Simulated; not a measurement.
Sb2S3: one structure

Given:

```
Sb2S3
1.0
    1.96418     1.13402    10.33840
   -1.96418     1.13402    10.33840
    0.00000    -2.26804    10.33840
Sb S
2 3
Cartesian
  0.00000   0.00000  12.16238
  0.00000   0.00000  18.85283
  1.96418   1.13402  10.33840
  0.00000   0.00000   7.08312
  0.00000   0.00000  23.93209
```

Task: What is the symmetry of this crystal? Give space group, standard cell and sites.

Result: Trigonal, point group -3m, Pearson symbol hR5; the primitive cell holds 5 atoms. Sites, in one of the equivalent choices of origin:

Space group R-3m, hexagonal axes (No. 166); a = b = 3.9284 Å, c = 31.0152 Å, α = β = 90.00°, γ = 120.00°

| atom | site | symmetry | x | y | z |
|---|---|---|---|---|---|
| Sb | 6c | 3m | 0.0000 | 0.0000 | 0.3921 |
| S | 3a | -3m | 0.0000 | 0.0000 | 0.0000 |
| S | 6c | 3m | 0.0000 | 0.0000 | 0.2284 |

Cell and atoms are relaxed ones (PBE, not spin-polarised, no dispersion term). These elements were put into this structure type; it need not be a real phase. Analysis: spglib and pymatgen, 0.01 Å.
